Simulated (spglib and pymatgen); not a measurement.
Simulated powder pattern, Fe Kα, λ = 1.93735 Å (kinematic, ideal powder, no thermal factors, no anomalous dispersion; the 14 strongest lines at most, above 1 %, up to 2θ = 90°):

```tsv
2θ (°)	I/Imax (%)
32.59	6.0
46.75	100
58.15	2.1
68.26	17
77.70	3.1
86.82	38
```

### Question
To which candidate does the pattern belong?
A) YbZn, Pm-3m (No. 221), a = b = c = 3.6118 Å, α = β = γ = 90.00°
B) YbPd, Pm-3m (No. 221), a = b = c = 3.4528 Å, α = β = γ = 90.00°
C) YbTl, Pm-3m (No. 221), a = b = c = 3.8599 Å, α = β = γ = 90.00°
D) YbS, Fm-3m (No. 225), a = b = c = 5.6638 Å, α = β = γ = 90.00°

### Answer
B, YbPd, Pm-3m (No. 221), a = b = c = 3.4528 Å, α = β = γ = 90.00°

Other candidates: YbS, DFT-relaxed, Materials Project mp-1820; YbTl, DFT-relaxed, Materials Project mp-11576; YbZn, DFT-relaxed, Materials Project mp-1703.

Coordinates from mp-2547 of the Materials Project (computed, not measured). Analysis: spglib and pymatgen, 0.01 Å.
